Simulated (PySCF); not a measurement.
Gas-phase reaction: Ga(CH3)2NH2 ⇌ GaH3.NH3 + C2H2 (acetylene)

Method: PySCF energies plus ideal-gas RRHO corrections (1 bar). † marks an energy on the PBE0/def2-TZVP geometry and frequencies; other levels use their own. MP2 and CCSD(T) freeze the core. 6-31G* has spherical d functions here. All species are closed-shell singlets. B3LYP is the form with VWN-RPA correlation. Ga: all electrons, no relativistic terms. Adducts (GaH3.NH3) have no counterpoise correction, and HF, PBE, BLYP, B3LYP and PBE0 lack dispersion. Methyl groups turn as free rotors in Ga(CH3)2NH2. Ga(CH3)2NH2, GaH3.NH3: computed as isolated molecules; such fragments, hydroxides, amides, oligomers or adducts are transient or little studied in the gas. MP2 isn't extrapolated to the basis-set limit; its ΔH°(298 K) is 283.4 kJ in def2-SVP and 307.0 kJ in def2-TZVPP. CCSD(T) isn't extrapolated to the basis-set limit. The harmonic model lacks anharmonicity and excited electronic states, which grow with temperature; levels with a mode under 35 cm⁻¹ are left out. Soft modes under 120 cm⁻¹ make the harmonic entropy rough for GaH3.NH3.

ΔH° and ΔS° at 298 K: B3LYP/6-31G* 293 kJ, 128 J/K; CCSD(T)/def2-SVP† 270 kJ, 128 J/K; HF/6-31G* 265 kJ, 131 J/K; MP2/def2-SVP† 283 kJ, 128 J/K; PBE/def2-SVP 303 kJ, 127 J/K; PBE/def2-TZVP† 305 kJ, 128 J/K.

Problem. With the heat capacities included, give log10 K (1 bar) at 500, 600, 800, 1200, 1600 K from B3LYP/6-31G*, CCSD(T)/def2-SVP†, HF/6-31G*, MP2/def2-SVP†, PBE/def2-SVP, PBE/def2-TZVP†.

Solution. 
```json
[
 {"T (K)": "500", "B3LYP/6-31G*": "-23.8", "CCSD(T)/def2-SVP†": "-21.4", "HF/6-31G*": "-20.8", "MP2/def2-SVP†": "-22.9", "PBE/def2-SVP": "-25.0", "PBE/def2-TZVP†": "-25.1"},
 {"T (K)": "600", "B3LYP/6-31G*": "-18.7", "CCSD(T)/def2-SVP†": "-16.7", "HF/6-31G*": "-16.2", "MP2/def2-SVP†": "-17.9", "PBE/def2-SVP": "-19.7", "PBE/def2-TZVP†": "-19.8"},
 {"T (K)": "800", "B3LYP/6-31G*": "-12.2", "CCSD(T)/def2-SVP†": "-10.7", "HF/6-31G*": "-10.3", "MP2/def2-SVP†": "-11.6", "PBE/def2-SVP": "-13.0", "PBE/def2-TZVP†": "-13.1"},
 {"T (K)": "1200", "B3LYP/6-31G*": "-5.7", "CCSD(T)/def2-SVP†": "-4.8", "HF/6-31G*": "-4.4", "MP2/def2-SVP†": "-5.4", "PBE/def2-SVP": "-6.3", "PBE/def2-TZVP†": "-6.3"},
 {"T (K)": "1600", "B3LYP/6-31G*": "-2.4", "CCSD(T)/def2-SVP†": "-1.7", "HF/6-31G*": "-1.5", "MP2/def2-SVP†": "-2.2", "PBE/def2-SVP": "-2.9", "PBE/def2-TZVP†": "-2.9"}
]
```
